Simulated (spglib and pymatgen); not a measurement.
```cif
data_Bi8Br36Cs12
_chemical_formula_sum 'Cs12 Bi8 Br36'
_space_group_name_H-M_alt 'C2/c'
_space_group_IT_number 15
_space_group_name_Hall '-C 2yc'
_cell_length_a 14.16559
_cell_length_b 8.20603
_cell_length_c 20.25357
_cell_angle_alpha 90.000
_cell_angle_beta 90.825
_cell_angle_gamma 90.000
loop_
_space_group_symop_operation_xyz
  'x, y, z'
  '-x, -y, -z'
  '-x, y, -z+1/2'
  'x, -y, z+1/2'
  'x+1/2, y+1/2, z'
  '-x+1/2, -y+1/2, -z'
  '-x+1/2, y+1/2, -z+1/2'
  'x+1/2, -y+1/2, z+1/2'
loop_
_atom_site_label
_atom_site_type_symbol
_atom_site_symmetry_multiplicity
_atom_site_Wyckoff_symbol
_atom_site_fract_x
_atom_site_fract_y
_atom_site_fract_z
_atom_site_occupancy
Cs1 Cs 8 f 0.16544 0.49168 0.33229 1
Cs2 Cs 4 a 0.00000 0.00000 0.00000 1
Bi1 Bi 8 f 0.16846 0.49469 0.09283 1
Br1 Br 8 f 0.08518 0.24901 0.16425 1
Br2 Br 8 f 0.41384 0.23704 0.33354 1
Br3 Br 4 c 0.25000 0.25000 0.00000 1
Br4 Br 8 f 0.33053 0.48022 0.16979 1
Br5 Br 4 d 0.25000 0.25000 0.50000 1
Br6 Br 4 b 0.00000 0.50000 0.00000 1
```

Task: How many optical modes are there at Γ, of which symmetry, and which show in IR and Raman spectra?

Result: Point group 2/m, 28 atoms in the primitive cell, 84 modes. Γ = 15Ag + 15Bg + 27Au + 27Bu. Acoustic: Au + 2Bu. IR active: 26Au + 25Bu. Raman active: 15Ag + 15Bg. Silent: none. (Labels as in phonopy's character tables, standard setting.)

Task: Which tensor components does the point group allow?

Result: 
- Point group: 2/m
- Centre of inversion: yes
- Chiral (Sohncke) group: no
- Spontaneous polarisation: forbidden
- Dielectric tensor: 4 independent; non-zero ε11, ε22, ε33, ε13
- Piezoelectric tensor: all zero
- Elastic tensor: 13 independent; non-zero C11, C12, C13, C15, C22, C23, C25, C33, C35, C44, C46, C55, C66

(Cartesian frame: b along y, a along x; Voigt indices.)

Coordinates from mp-680674 of the Materials Project (computed, not measured). Analysis: spglib and pymatgen, 0.01 Å.
